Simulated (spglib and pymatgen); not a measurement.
EuPS$_{3}$: monoclinic, a = 6.6448 Å, b = 7.5529 Å, c = 11.2956 Å, α = 90.00°, β = 124.35°, γ = 90.00°.

Question: Give the spacings of the planes (102) and (3 2 -2) and the angle between them.

Answer: d(102) = 2.848 Å, d(3 2 -2) = 1.880 Å, angle between normals 58.4°; both lie in the zone [-2 4 1].

Question: Compute d for (2 -1 0) and (3 -2 3) and their interplanar angle.

Answer: d(2 -1 0) = 2.578 Å, d(3 -2 3) = 1.221 Å, angle between normals 18.9°; both lie in the zone [-3 -6 -1].

Question: Compute d for (-1 1 3) and (2 -2 3) and their interplanar angle.

Answer: d(-1 1 3) = 3.370 Å, d(2 -2 3) = 1.510 Å, angle between normals 79.7°; both lie in the zone [110].

The structure is the DFT-relaxed one (GGA, GGA+U or r2SCAN) of Materials Project entry mp-20217. Analysis: spglib and pymatgen, 0.01 Å.
